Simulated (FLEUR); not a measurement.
**Converging the basis cutoff: CaO (I4mm, 2 atoms in the cell)**

```xyz
2
Lattice="0.0000 2.4122 2.4122 2.4122 0.0000 2.4122 2.4122 2.4122 0.0000" Properties=species:S:1:pos:R:3 pbc="T T T"
Ca     0.0000     0.0000     0.0500
O      2.4122     2.4122     2.4122
```

Method: PBE, all-electron FLAPW (FLEUR), scalar-relativistic valence.

Base settings: Kmax = 4.5 1/bohr; GmaxXC = 22.5 1/bohr; xcFunctional = pbe; jspins = 1; l_soc = F; mode = hist; fermiSmearingEnergy = 0.00073499 Htr; mesh (inpgen div1-3) = 3 3 3; inpgen gamma flag = false; Gmax = 22.5 1/bohr.

Moved along: Gmax, GmaxXC.

The second cell is the first with its lattice scaled by 0.98.

The mesh stays at the base's, so the ladder's end is converged at best in this setting alone.

Only quantities that move along the ladder and can be compared are tabulated; the gap is left out on so coarse a mesh.

Core times come from one kind of shared machine, to one figure; runs under 30 s give none.

The starting cell has typed, rounded lattice constants, without a prior relaxation at this level. Its lattice was rescaled by up to half a per cent. One atom was moved a little off its site on purpose. Values depend on the basis (sphere radii, cutoffs, local orbitals), which need not be converged.

```tsv
Kmax	free energy less the last step's (meV/atom)	energy of the compressed cell less the first (meV/atom)	largest difference of a force vector from the last step's (eV/Å)	core time / last (rough)
2.66 1/bohr	1027.60	116.44	0.069	–
2.85 1/bohr	626.45	-15.06	0.013	–
3.02 1/bohr	335.20	55.89	0.005	–
3.18 1/bohr	228.78	-11.70	0.003	–
3.34 1/bohr	126.48	19.32	0.003	–
3.49 1/bohr	76.99	22.11	0.002	–
3.76 1/bohr	34.25	22.22	0.005	–
4.02 1/bohr	14.92	23.86	0.001	–
4.27 1/bohr	7.27	21.71	0.003	–
4.5 1/bohr	3.55	21.73	0.001	0.4
4.72 1/bohr	1.53	22.27	0.000	0.4
4.93 1/bohr	0.82	22.24	0.001	0.4
5.23 1/bohr	0.32	22.19	0.000	0.5
5.51 1/bohr	0.11	22.19	0.000	1.0
5.95 1/bohr	0.00	22.13	0.000	1
```

Coarsest Kmax that holds the forces within 0.01 eV/Å of the last step, with all finer ones: 3.02 1/bohr; the step before is off by 0.013 eV/Å.

Coarsest Kmax that holds the energy of the compressed cell less the first within 0.5 meV/atom of the last step, with all finer ones: 4.27 1/bohr; the step before is off by 1.7 meV/atom.

Coarsest Kmax that holds the free energy within 2 meV/atom of the last step, with all finer ones: 4.72 1/bohr, at about 0.4 of the last step's time; the step before is off by 3.6 meV/atom.

The energy difference between the two cells stays within 1 meV/atom of the last step's from 4.27 1/bohr on, the total only from 4.93 1/bohr on: much of the error is common to both cells and cancels.
